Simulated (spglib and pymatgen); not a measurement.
Space group P6/mmm (No. 191); a = 5.438 Å, b = 5.438 Å, c = 5.398 Å, α = 90.00°, β = 90.00°, γ = 120.00°

| atom | site | symmetry | x | y | z |
|---|---|---|---|---|---|
| Zr | 2e | 6mm | 0.0000 | 0.0000 | 0.2603 |
| Zr | 2d | -6m2 | 0.3333 | 0.6667 | 0.5000 |
| Al | 3f | mmm | 0.0000 | 0.5000 | 0.0000 |

The cell is strained by +2 % along [111]; perpendicular directions and fractional coordinates are kept.

**Question.** Which space group has the crystal after this change?

**Answer.** Monoclinic, point group 2/m (order 4, from 24), Pearson symbol mS14. (No energy is implied.) Sites in one of the equivalent settings:

Space group C2/m (No. 12); a = 5.493 Å, b = 9.419 Å, c = 5.452 Å, α = γ = 90.00°, β = 91.13°

| atom | site | symmetry | x | y | z |
|---|---|---|---|---|---|
| Zr | 4i | m | 0.0000 | 0.0000 | 0.2603 |
| Zr | 4h | 2 | 0.5000 | 0.1667 | 0.5000 |
| Al | 4e | -1 | 0.2500 | 0.2500 | 0.0000 |
| Al | 2b | 2/m | 0.0000 | 0.5000 | 0.0000 |

Coordinates from mp-12752 of the Materials Project (computed, not measured). Analysis: spglib and pymatgen, 0.01 Å.
